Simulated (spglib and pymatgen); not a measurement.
```cif
data_Ir4Si4Tm4
_chemical_formula_sum 'Tm4 Si4 Ir4'
_space_group_name_H-M_alt 'Pnma'
_space_group_IT_number 62
_space_group_name_Hall '-P 2ac 2n'
_cell_length_a 6.73361
_cell_length_b 4.17521
_cell_length_c 7.39098
_cell_angle_alpha 90.000
_cell_angle_beta 90.000
_cell_angle_gamma 90.000
loop_
_atom_site_label
_atom_site_type_symbol
_atom_site_symmetry_multiplicity
_atom_site_Wyckoff_symbol
_atom_site_fract_x
_atom_site_fract_y
_atom_site_fract_z
_atom_site_occupancy
Tm1 Tm 4 c 0.00401 0.25000 0.68799 1
Si1 Si 4 c 0.29656 0.25000 0.38773 1
Ir1 Ir 4 c 0.15789 0.25000 0.06519 1
```

Question: What layers does a cut along (010) meet, and what is the surface unit cell?

Answer: Surface mesh 6.734 Å × 7.391 Å, angle 90.0°, area 49.77 Å². The stacking repeats (up to a lateral shift) every 4.175 Å. Layers (atoms within 0.1 Å grouped), per mesh:

| layer | height (Å) | atoms | gap to next (Å) |
|---|---|---|---|
| 1 | 0.00 | Ir2 Si2 Tm2 | 2.09 |
| 2 | 2.09 | Ir2 Si2 Tm2 | 2.09 |

The structure is the DFT-relaxed one (GGA, GGA+U or r2SCAN) of Materials Project entry mp-1207675. Analysis: spglib and pymatgen, 0.01 Å.
